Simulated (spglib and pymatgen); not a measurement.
```cif
data_O16Sb4Tb4
_chemical_formula_sum 'Tb4 Sb4 O16'
_space_group_name_H-M_alt 'P-1'
_space_group_IT_number 2
_space_group_name_Hall '-P 1'
_cell_length_a 5.36618
_cell_length_b 7.49752
_cell_length_c 7.59543
_cell_angle_alpha 80.913
_cell_angle_beta 88.183
_cell_angle_gamma 89.690
loop_
_space_group_symop_operation_xyz
  'x, y, z'
  '-x, -y, -z'
loop_
_atom_site_label
_atom_site_type_symbol
_atom_site_symmetry_multiplicity
_atom_site_Wyckoff_symbol
_atom_site_fract_x
_atom_site_fract_y
_atom_site_fract_z
_atom_site_occupancy
Tb1 Tb 2 i 0.73460 0.61050 0.13420 1
Tb2 Tb 2 i 0.78590 0.10600 0.15710 1
Sb1 Sb 2 i 0.23790 0.80410 0.33640 1
Sb2 Sb 2 i 0.27570 0.30680 0.33650 1
O1 O 2 i 0.08760 0.30730 0.56400 1
O2 O 2 i 0.38510 0.55920 0.32870 1
O3 O 2 i 0.13260 0.06010 0.33190 1
O4 O 2 i 0.59740 0.19640 0.43350 1
O5 O 2 i 0.03850 0.82640 0.11570 1
O6 O 2 i 0.49160 0.32450 0.11370 1
O7 O 2 i 0.47310 0.12350 0.81600 1
O8 O 2 i 0.01080 0.38010 0.16940 1
```

Task: With the formal charges Tb +3, Sb +5, O -2, give the electrostatic site potentials and the Ewald energy per formula unit.

Result: Ewald energy -274.53 eV per TbSbO4 (-26488 kJ/mol). Potentials: Tb (2i at 0.735, 0.611, 0.134) -32.36 V, Tb (2i at 0.786, 0.106, 0.157) -32.25 V, Sb (2i at 0.238, 0.804, 0.336) -51.77 V, Sb (2i at 0.276, 0.307, 0.337) -51.50 V, O (2i at 0.088, 0.307, 0.564) 25.58 V, O (2i at 0.385, 0.559, 0.329) 25.99 V, O (2i at 0.133, 0.060, 0.332) 26.27 V, O (2i at 0.597, 0.196, 0.433) 25.97 V, O (2i at 0.038, 0.826, 0.116) 22.49 V, O (2i at 0.492, 0.325, 0.114) 22.41 V, O (2i at 0.473, 0.124, 0.816) 22.56 V, O (2i at 0.011, 0.380, 0.169) 22.69 V (zero of potential: the cell average). This is the point-charge term alone, without repulsion, polarisation or covalency.

Structure: Materials Project mp-1208460, relaxed with DFT. Analysis: spglib and pymatgen, 0.01 Å.
